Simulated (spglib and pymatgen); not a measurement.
## CeIn$_{5}$Rh in P4/mmm

Space group P4/mmm (No. 123); a = 4.696 Å, b = 4.696 Å, c = 7.536 Å, α = 90.00°, β = 90.00°, γ = 90.00°

| atom | site | symmetry | x | y | z |
|---|---|---|---|---|---|
| Ce | 1a | 4/mmm | 0.0000 | 0.0000 | 0.0000 |
| In | 1c | 4/mmm | 0.5000 | 0.5000 | 0.0000 |
| In | 4i | 2mm. | 0.0000 | 0.5000 | 0.3048 |
| Rh | 1b | 4/mmm | 0.0000 | 0.0000 | 0.5000 |

### Question
Do the factor-group analysis of the Γ-point phonons.

### Answer
Point group 4/mmm, 7 atoms in the primitive cell, 21 modes. Γ = A1g + B1g + 2Eg + 4A2u + B2u + 5Eu. Acoustic: A2u + Eu. IR active: 3A2u + 4Eu. Raman active: A1g + B1g + 2Eg. Silent: B2u. (Labels as in phonopy's character tables, standard setting.)

Coordinates from mp-20294 of the Materials Project (computed, not measured). Analysis: spglib and pymatgen, 0.01 Å.
